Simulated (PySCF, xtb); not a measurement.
C2H3BF2O, SMILES FB1OC[C@H]1F.

Harmonic wavenumbers (cm⁻¹) from xtb 6.7.1 with GFN2-xTB at its own minimum, in rising order: 162, 184, 313, 420, 571, 599, 764, 905, 1006, 1037, 1097, 1110, 1133, 1149, 1241, 1290, 1411, 1447, 2945, 2992, 2997.

### Question
What does PBE-D3(BJ)/def2-SVP (PySCF) give at its own minimum? (An estimate is asked for; the answer gives what the named calculation found.)

### Answer
138, 181, 340, 437, 600, 622, 784, 865, 928, 1010, 1103, 1118, 1149, 1158, 1267, 1356, 1417, 1507, 2992, 2998, 3072. Paired by order, the mean absolute difference is 29 cm⁻¹ and the zero-point energies are 35.4 and 35.8 kcal/mol.
